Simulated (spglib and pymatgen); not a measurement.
## Sr$_{2}$CuH$_{6}$O$_{6}$: a form to analyse

```cif
data_H12Cu2O12Sr4
_chemical_formula_sum 'Sr4 Cu2 H12 O12'
_space_group_name_H-M_alt 'P21/c'
_space_group_IT_number 14
_space_group_name_Hall '-P 2ybc'
_cell_length_a 5.81573
_cell_length_b 6.25174
_cell_length_c 9.81599
_cell_angle_alpha 90.000
_cell_angle_beta 123.799
_cell_angle_gamma 90.000
loop_
_space_group_symop_operation_xyz
  'x, y, z'
  '-x, -y, -z'
  '-x, y+1/2, -z+1/2'
  'x, -y+1/2, z+1/2'
loop_
_atom_site_label
_atom_site_type_symbol
_atom_site_symmetry_multiplicity
_atom_site_Wyckoff_symbol
_atom_site_fract_x
_atom_site_fract_y
_atom_site_fract_z
_atom_site_occupancy
Sr1 Sr 4 e 0.20570 0.57540 0.24890 1
Cu1 Cu 2 d 0.50000 0.00000 0.50000 1
H1 H 4 e 0.23920 0.07340 0.20400 1
H2 H 4 e 0.21550 0.22250 0.01460 1
H3 H 4 e 0.18200 0.83310 0.01910 1
O1 O 4 e 0.61600 0.46360 0.23090 1
O2 O 4 e 0.29870 0.27460 0.44960 1
O3 O 4 e 0.03950 0.75430 0.42810 1
```

Problem. List the strongest reflections for Ag Kα radiation (λ = 0.560885 Å).

Solution. Simulated powder pattern, Ag Kα, λ = 0.560885 Å (kinematic, ideal powder, no thermal factors, no anomalous dispersion; the 30 strongest lines at most, above 1 %, up to 2θ = 30°):

```
2θ (°)  d (Å)  I/Imax (%)             hkl
------  -----  ----------  --------------
6.48    4.962          37           (011)
6.93    4.638          39        (-1 0 2)
7.56    4.256          17        (-1 1 1)
7.89    4.079          20           (002)
8.41    3.824          14           (110)
8.64    3.725          23        (-1 1 2)
10.29   3.126          25           (020)
10.75   2.993         100           (111)
11.03   2.919          39           (021)
11.08   2.905          57        (-2 0 2)
11.10   2.899          82        (-1 1 3)
12.27   2.625          14           (120)
12.70   2.536          60        (-2 1 1)
12.98   2.481          21           (022)
13.85   2.325          23           (112)
14.26   2.259          15        (-1 1 4)
15.15   2.128          30        (-2 2 2)
15.53   2.075          13        (-2 2 1)
15.71   2.052          19           (023)
15.78   2.043          16        (-2 2 3)
15.81   2.039          37           (004)
16.85   1.914          31           (130)
16.97   1.901          28        (-1 3 2)
17.38   1.856          21  (-2 1 5)+(032)
18.86   1.712          22        (-3 1 1)
18.90   1.708          20           (024)
19.46   1.659          18        (-3 1 5)
19.74   1.636          13        (-2 0 6)
20.16   1.602          14  (132)+(-3 2 4)
23.04   1.404          14        (-4 1 3)
```

Structure: Materials Project mp-1194283, relaxed with DFT. Analysis: spglib and pymatgen, 0.01 Å.
